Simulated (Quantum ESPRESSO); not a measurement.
Output of a Quantum ESPRESSO run (abridged):

```
     file Mg.pbe-n-kjpaw_psl.0.3.0.UPF: wavefunction(s)  3S renormalized
     G-vector sticks info
     --------------------
     sticks:   dense  smooth     PW     G-vecs:    dense   smooth      PW
     Sum        4149    2077    593               144297    51049    7795

     bravais-lattice index     =            0
     lattice parameter (alat)  =      12.7608  a.u.
     unit-cell volume          =    1491.7857 (a.u.)^3
     number of atoms/cell      =            8
     number of atomic types    =            3
     number of electrons       =        33.00
     number of Kohn-Sham states=           21
     kinetic-energy cutoff     =      40.0000  Ry
     charge density cutoff     =     320.0000  Ry
     scf convergence threshold =      1.0E-11
     mixing beta               =       0.4000
     number of iterations used =            8  plain     mixing
     Exchange-correlation= PBESOL
                           (   1   4  10   8   0   0   0)

     crystal axes: (cart. coord. in units of alat)
               a(1) = (   1.000000   0.000000   0.000000 )
               a(2) = (   0.000000   1.000000   0.000000 )
               a(3) = (   0.000000   0.000000   0.717919 )

     reciprocal axes: (cart. coord. in units 2 pi/alat)
               b(1) = (  1.000000  0.000000  0.000000 )
               b(2) = (  0.000000  1.000000  0.000000 )
               b(3) = (  0.000000  0.000000  1.392914 )

     ./Sr_pbe_v1.uspp.F.UPF
     Pseudo is Ultrasoft + core correction, Zval = 10.0
     Using radial grid of  883 points,  6 beta functions with:
     Q(r) pseudized with  6 coefficients,  rinner =    1.400   1.400   1.400
                                                       1.400   1.400

     ./Y_pbe_v1.uspp.F.UPF
     Pseudo is Ultrasoft + core correction, Zval = 11.0
     Using radial grid of  885 points,  6 beta functions with:
     Q(r) pseudized with  6 coefficients,  rinner =    1.200   1.200   1.200
                                                       1.200   1.200

     ./Mg.pbe-n-kjpaw_psl.0.3.0.UPF
     Pseudo is Projector augmented-wave + core cor, Zval =  2.0
     Shape of augmentation charge: PSQ
     Using radial grid of 1129 points,  4 beta functions with:
     Q(r) pseudized with 0 coefficients

     atomic species   valence    mass     pseudopotential
     Sr               10.00    87.62000     Sr( 1.00)
     Y                11.00    88.90580     Y ( 1.00)
     Mg                2.00    24.30500     Mg( 1.00)

     No symmetry found

   Cartesian axes

     site n.     atom                  positions (alat units)
         1        Sr     tau(   1) = (   0.4959840   0.5018310   0.3582151  )
         2        Y      tau(   2) = (  -0.0012440   0.0017280   0.3514243  )
         3        Mg     tau(   3) = (  -0.0048360   0.4969330   0.3611708  )
         4        Mg     tau(   4) = (   0.5055230   0.0004760   0.3582639  )
         5        Mg     tau(   5) = (   0.7651350   0.2354320   0.0029593  )
         6        Mg     tau(   6) = (   0.2408930   0.7633510   0.0025106  )
         7        Mg     tau(   7) = (   0.7620470   0.7650710   0.0013375  )
         8        Mg     tau(   8) = (   0.2364980   0.2351770  -0.0000424  )

     number of k points=    18  Gaussian smearing, width (Ry)=  0.0073
                       cart. coord. in units 2pi/alat
        k(    1) = (   0.1666667   0.1666667   0.1741143), wk =   0.1111111
        k(    2) = (   0.1666667   0.1666667   0.5223429), wk =   0.1111111
        k(    3) = (   0.1666667  -0.5000000   0.1741143), wk =   0.1111111
   [... 15 lines left out ...]

     Dense  grid:   144297 G-vectors     FFT dimensions: (  75,  75,  54)

     Smooth grid:    51049 G-vectors     FFT dimensions: (  54,  54,  40)

     Initial potential from superposition of free atoms

     starting charge      32.9563, renormalised to      33.0000

     negative rho (up, down):  1.074E-01 0.000E+00

     Self-consistent Calculation

     iteration #  1     ecut=    40.00 Ry     beta= 0.40
     Davidson diagonalization with overlap
     ethr =  1.00E-02,  avg # of iterations =  2.0

     Threshold (ethr) on eigenvalues was too large:
     Diagonalizing with lowered threshold

     Davidson diagonalization with overlap
     ethr =  4.17E-04,  avg # of iterations =  1.9

     negative rho (up, down):  1.076E-01 0.000E+00

     total energy              =    -353.72860440 Ry
     estimated scf accuracy    <       0.14074398 Ry

     iteration #  2     ecut=    40.00 Ry     beta= 0.40
     Davidson diagonalization with overlap
     ethr =  4.26E-04,  avg # of iterations =  5.5

     negative rho (up, down):  1.080E-01 0.000E+00

     total energy              =    -353.74927825 Ry
     estimated scf accuracy    <       0.21852573 Ry

     iteration #  3     ecut=    40.00 Ry     beta= 0.40
     Davidson diagonalization with overlap
     ethr =  4.26E-04,  avg # of iterations =  2.0

     negative rho (up, down):  1.091E-01 0.000E+00

     total energy              =    -353.76642059 Ry
     estimated scf accuracy    <       0.01280720 Ry

   [... 11 blocks of this kind left out ...]

     iteration # 15     ecut=    40.00 Ry     beta= 0.40
     Davidson diagonalization with overlap
     ethr =  1.74E-13,  avg # of iterations = 10.3

     negative rho (up, down):  1.098E-01 0.000E+00

     total energy              =    -353.77067344 Ry
     estimated scf accuracy    <          5.7E-11 Ry

     iteration # 16     ecut=    40.00 Ry     beta= 0.40
     Davidson diagonalization with overlap
     ethr =  1.73E-13,  avg # of iterations =  2.1

     negative rho (up, down):  1.098E-01 0.000E+00

     End of self-consistent calculation

          k = 0.1667 0.1667 0.1741 (  6373 PWs)   bands (ev):

   -38.1460 -30.7162 -18.1727 -18.1610 -18.1599 -12.8350 -12.8336 -12.7966
    -0.8483   1.1437   1.5981   3.0063   3.2372   3.4631   3.8017   4.7883
     4.8153   5.1738   5.1875   5.9734   6.2655

          k = 0.1667 0.1667 0.5223 (  6377 PWs)   bands (ev):

   -38.1458 -30.7156 -18.1832 -18.1600 -18.1589 -12.8318 -12.8305 -12.8240
    -0.0021   1.5876   1.7577   2.2630   2.8853   3.8051   3.9131   4.0246
     4.2512   4.7047   4.8618   5.1631   6.3861

   [... 16 blocks of this kind left out ...]

     the Fermi energy is     4.6776 ev

!    total energy              =    -353.77067344 Ry
     estimated scf accuracy    <          6.6E-13 Ry
     smearing contrib. (-TS)   =      -0.00331178 Ry
     internal energy E=F+TS    =    -353.76736166 Ry

     The total energy is F=E-TS. E is the sum of the following terms:
     one-electron contribution =     -65.98116257 Ry
     hartree contribution      =      39.63627570 Ry
     xc contribution           =     -49.10256850 Ry
     ewald contribution        =     -95.65463492 Ry
     one-center paw contrib.   =    -182.66527136 Ry

     convergence has been achieved in  16 iterations

     negative rho (up, down):  1.098E-01 0.000E+00

     Forces acting on atoms (cartesian axes, Ry/au):

     atom    1 type  1   force =     0.00205612   -0.00273520    0.00150646
     atom    2 type  2   force =     0.00499014   -0.00429644    0.01290744
     atom    3 type  3   force =     0.00127307    0.00264601   -0.00113180
     atom    4 type  3   force =    -0.00360413    0.00095275   -0.00025911
     atom    5 type  3   force =    -0.00347721    0.00325300   -0.00433473
     atom    6 type  3   force =    -0.00254135    0.00064132   -0.00368773
     atom    7 type  3   force =    -0.00021324   -0.00204825   -0.00293851
     atom    8 type  3   force =     0.00151659    0.00158681   -0.00206203

     Total force =     0.018212     Total SCF correction =     0.000000

     negative rho (up, down):  1.098E-01 0.000E+00
          total   stress  (Ry/bohr**3)                   (kbar)     P=       -6.82
  -0.00005094  -0.00000044   0.00000119           -7.49       -0.07        0.17
  -0.00000044  -0.00004390  -0.00000087           -0.07       -6.46       -0.13
   0.00000119  -0.00000087  -0.00004421            0.17       -0.13       -6.50

   JOB DONE.
```

Q: Reconstruct the input of this run.

A: Other spellings and defaults could give the same log, and not every line can be read from it. The input that was run (DFT, PBEsol, plane waves, SSSP 1.1.2 efficiency (PBE) pseudopotentials):

```fortran
&CONTROL
    calculation = 'scf',
    prefix = 'run',
    outdir = './tmp/',
    pseudo_dir = './',
    tprnfor = .true.,
    tstress = .true.,
/
&SYSTEM
    ibrav = 0,
    nat = 8,
    ntyp = 3,
    ecutwfc = 40,
    ecutrho = 320,
    occupations = 'smearing',
    smearing = 'gaussian',
    degauss = 0.0073499,
    input_dft = 'pbesol',
/
&ELECTRONS
    conv_thr = 1.0e-11,
    mixing_beta = 0.4,
/
ATOMIC_SPECIES
Sr    87.6200  Sr_pbe_v1.uspp.F.UPF
Y     88.9058  Y_pbe_v1.uspp.F.UPF
Mg    24.3050  Mg.pbe-n-kjpaw_psl.0.3.0.UPF
ATOMIC_POSITIONS {angstrom}
Sr    3.3492361166    3.3887192120    2.4189227277
Y    -0.0084003712    0.0116686829    2.3730664416
Mg   -0.0326561056    3.3556444384    2.4388815320
Mg    3.4136502173    0.0032142900    2.4192523849
Mg    5.1667347659    1.5898040207    0.0199830438
Mg    1.6266805700    5.1546879312    0.0169531063
Mg    5.1458823974    5.1663025924    0.0090316377
Mg    1.5970024096    1.5880820797   -0.0002860261
K_POINTS {automatic}
3 3 4  1 1 1
CELL_PARAMETERS {angstrom}
   6.7527100000     0.0000000000     0.0000000000
   0.0000000000     6.7527100000     0.0000000000
   0.0000000000     0.0000000000     4.8479000000
```

The starting cell comes from a database of computed structures (which also holds hypothetical and non-ambient phases and stackings), without a prior relaxation at this level. Its atoms were displaced at random from the sites of space group no. 123.
